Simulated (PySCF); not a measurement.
A structure optimised at TPSSh-D3(BJ)/def2-TZVP, used in a PySCF frequency run:

```xyz
7

Ge     1.2330     0.0472     0.0000
Ge    -1.1876    -0.0085     0.0000
H      1.8529    -0.6068    -1.2527
H      1.8529    -0.6068     1.2527
H     -1.7148     0.7120     1.2481
H     -1.7148     0.7120    -1.2481
H     -1.7315    -1.4486     0.0000
```
Charge 0, spin multiplicity 2.

Q: Write its SMILES, formula and point group.

A: [GeH2][GeH3], Ge2H5, Cs

Q: What are its rotational constants (standard atomic weights)?

A: 49.061, 2.1715, 2.1502 GHz
